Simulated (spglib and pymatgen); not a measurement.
CdGe(BiO3)2: orthorhombic, a = 10.5861 Å, b = 10.3514 Å, c = 5.7090 Å, α = 90.00°, β = 90.00°, γ = 90.00°.

Task: Compute d for (-1 2 1) and (010) and their interplanar angle.

Result: d(-1 2 1) = 3.605 Å, d(010) = 10.351 Å, angle between normals 45.8°; both lie in the zone [-1 0 -1].

Task: Compute d for (-1 3 3) and (0 -1 2) and their interplanar angle.

Result: d(-1 3 3) = 1.646 Å, d(0 -1 2) = 2.752 Å, angle between normals 45.0°; both lie in the zone [921].

Task: Compute d for (-1 2 3) and (-2 3 -1) and their interplanar angle.

Result: d(-1 2 3) = 1.761 Å, d(-2 3 -1) = 2.579 Å, angle between normals 94.7°; both lie in the zone [-11 -7 1].

Structure: Materials Project mp-555027, relaxed with DFT. Analysis: spglib and pymatgen, 0.01 Å.
